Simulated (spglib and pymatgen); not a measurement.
```cif
data_Co2Li6Ni4O12
_chemical_formula_sum 'Li6 Co2 Ni4 O12'
_space_group_name_H-M_alt 'C2/m'
_space_group_IT_number 12
_space_group_name_Hall '-C 2y'
_cell_length_a 12.92108
_cell_length_b 2.84506
_cell_length_c 5.76675
_cell_angle_alpha 90.000
_cell_angle_beta 103.135
_cell_angle_gamma 90.000
loop_
_space_group_symop_operation_xyz
  'x, y, z'
  '-x, -y, -z'
  '-x, y, -z'
  'x, -y, z'
  'x+1/2, y+1/2, z'
  '-x+1/2, -y+1/2, -z'
  '-x+1/2, y+1/2, -z'
  'x+1/2, -y+1/2, z'
loop_
_atom_site_label
_atom_site_type_symbol
_atom_site_symmetry_multiplicity
_atom_site_Wyckoff_symbol
_atom_site_fract_x
_atom_site_fract_y
_atom_site_fract_z
_atom_site_occupancy
Li1 Li 2 a 0.00000 0.00000 0.00000 1
Li2 Li 4 i 0.16382 0.50000 0.32645 1
Co1 Co 2 c 0.50000 0.50000 0.50000 1
Ni1 Ni 4 i 0.33595 0.00000 0.16638 1
O1 O 4 i 0.15369 0.00000 0.59661 1
O2 O 4 i 0.00108 0.50000 0.27568 1
O3 O 4 i 0.16865 0.00000 0.06548 1
```

Task: List the strongest reflections for Mo Kα radiation (λ = 0.71073 Å).

Result: Simulated powder pattern, Mo Kα, λ = 0.71073 Å (kinematic, ideal powder, no thermal factors, no anomalous dispersion; the 30 strongest lines at most, above 1 %, up to 2θ = 45°):

| 2θ (°) | d (Å) | I/Imax (%) | hkl |
|---|---|---|---|
| 8.56 | 4.761 | 100 | (-2 0 1) |
| 16.27 | 2.512 | 17 | (401) |
| 16.75 | 2.440 | 28 | (111) |
| 17.17 | 2.381 | 6.2 | (-4 0 2) |
| 17.24 | 2.371 | 5.8 | (202) |
| 17.36 | 2.355 | 11 | (310) |
| 19.51 | 2.097 | 29 | (600) |
| 20.21 | 2.025 | 52 | (-1 1 2) |
| 21.72 | 1.886 | 11 | (-5 1 1) |
| 21.89 | 1.872 | 4.9 | (003) |
| 25.46 | 1.613 | 6.0 | (-8 0 1) |
| 25.88 | 1.587 | 2.5 | (-6 0 3) |
| 26.24 | 1.566 | 12 | (-3 1 3) |
| 28.20 | 1.459 | 16 | (-7 1 2) |
| 28.28 | 1.455 | 17 | (512) |
| 28.54 | 1.442 | 7.6 | (-2 0 4) |
| 28.93 | 1.423 | 7.9 | (020) |
| 29.40 | 1.401 | 5.9 | (711) |
| 29.80 | 1.382 | 6.6 | (313) |
| 30.23 | 1.363 | 5.9 | (-2 2 1) |
| 33.37 | 1.238 | 3.6 | (421) |
| 33.56 | 1.231 | 2.4 | (-5 1 4) |
| 34.74 | 1.190 | 3.4 | (-8 0 4) |
| 34.88 | 1.186 | 3.7 | (404) |
| 35.14 | 1.177 | 7.3 | (620) |
| 35.77 | 1.157 | 4.1 | (-9 1 3) |
| 38.91 | 1.067 | 2.5 | (-8 2 1) |
| 41.09 | 1.013 | 3.7 | (-2 2 4) |
| 44.81 | 0.932 | 2.4 | (-13 1 2) |
| 44.93 | 0.930 | 3.7 | (11 1 2)+(131) |

The structure is the DFT-relaxed one (GGA, GGA+U or r2SCAN) of Materials Project entry mp-754316. Analysis: spglib and pymatgen, 0.01 Å.
